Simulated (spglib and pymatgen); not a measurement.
Space group C2/c (No. 15); a = 22.830 Å, b = 6.329 Å, c = 19.831 Å, α = 90.00°, β = 123.51°, γ = 90.00°

| atom | site | symmetry | x | y | z |
|---|---|---|---|---|---|
| Ti | 8f | 1 | 0.0656 | 0.0592 | 0.8622 |
| Ti | 8f | 1 | 0.4257 | 0.1669 | 0.2666 |
| Te | 4e | 2 | 0.0000 | 0.3045 | 0.2500 |
| Te | 8f | 1 | 0.4689 | 0.1286 | 0.0663 |
| Te | 8f | 1 | 0.3288 | 0.4810 | 0.1703 |
| Te | 8f | 1 | 0.3346 | 0.1246 | 0.0973 |
| Te | 8f | 1 | 0.0505 | 0.0179 | 0.6230 |
| I | 8f | 1 | 0.1647 | 0.4372 | 0.2132 |
| I | 8f | 1 | 0.1461 | 0.1696 | 0.5017 |
| O | 4e | 2 | 0.0000 | 0.1964 | 0.7500 |

Question: Which reflections appear in the electron diffraction pattern down [110]?

Answer: one of each Friedel pair, out to 0.37 1/Å (kinematic intensities, thin crystal, no double diffraction; above 0.5 % of the strongest):

| hkl | g (1/Å) | d (Å) | I (%) |
|---|---|---|---|
| 002 | 0.121 | 8.268 | 9.4 |
| 1 -1 0 | 0.167 | 6.006 | 1.5 |
| 1 -1 -1 | 0.167 | 5.990 | 8.5 |
| 1 -1 1 | 0.187 | 5.354 | 5.4 |
| 1 -1 2 | 0.222 | 4.501 | 3.9 |
| 1 -1 3 | 0.267 | 3.749 | 49 |
| 1 -1 -4 | 0.269 | 3.721 | 1.6 |
| 1 -1 4 | 0.317 | 3.158 | 100 |
| 1 -1 -5 | 0.319 | 3.137 | 4.5 |
| 2 -2 -1 | 0.328 | 3.049 | 25 |
| 2 -2 0 | 0.333 | 3.003 | 0.8 |
| 2 -2 -2 | 0.334 | 2.995 | 8.4 |
| 2 -2 1 | 0.349 | 2.868 | 17 |
| 2 -2 -3 | 0.350 | 2.854 | 3.6 |
| 006 | 0.363 | 2.756 | 3.1 |
| 1 -1 5 | 0.370 | 2.705 | 12 |

Structure: Materials Project mp-582657, relaxed with DFT. Worked out with spglib and pymatgen to 0.01 Å.
